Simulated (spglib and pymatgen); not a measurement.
# Te₃(PdBr)₄ in P-1

```cif
data_Br8Pd8Te6
_chemical_formula_sum 'Te6 Pd8 Br8'
_space_group_name_H-M_alt 'P-1'
_space_group_IT_number 2
_space_group_name_Hall '-P 1'
_cell_length_a 8.57747
_cell_length_b 8.70043
_cell_length_c 8.96618
_cell_angle_alpha 71.742
_cell_angle_beta 81.904
_cell_angle_gamma 89.083
loop_
_atom_site_label
_atom_site_type_symbol
_atom_site_symmetry_multiplicity
_atom_site_Wyckoff_symbol
_atom_site_fract_x
_atom_site_fract_y
_atom_site_fract_z
_atom_site_occupancy
Te1 Te 2 i 0.15060 0.28550 0.02830 1
Te2 Te 2 i 0.19360 0.47440 0.29450 1
Te3 Te 2 i 0.38200 0.14230 0.30230 1
Pd1 Pd 2 i 0.78190 0.41990 0.00640 1
Pd2 Pd 2 i 0.44060 0.21830 0.00350 1
Pd3 Pd 2 i 0.07650 0.18580 0.33640 1
Pd4 Pd 2 i 0.48400 0.41670 0.29540 1
Br1 Br 2 i 0.45770 0.29810 0.70190 1
Br2 Br 2 i 0.72530 0.13310 0.00980 1
Br3 Br 2 i 0.77630 0.33260 0.31070 1
Br4 Br 2 i 0.02290 0.10400 0.64310 1
```

Task: Do the factor-group analysis of the Γ-point phonons.

Result: Point group -1, 22 atoms in the primitive cell, 66 modes. Γ = 33Ag + 33Au. Acoustic: 3Au. IR active: 30Au. Raman active: 33Ag. Silent: none. (Labels as in phonopy's character tables, standard setting.)

Structure: Materials Project mp-638749, relaxed with DFT. By spglib and pymatgen, symprec 0.01 Å.
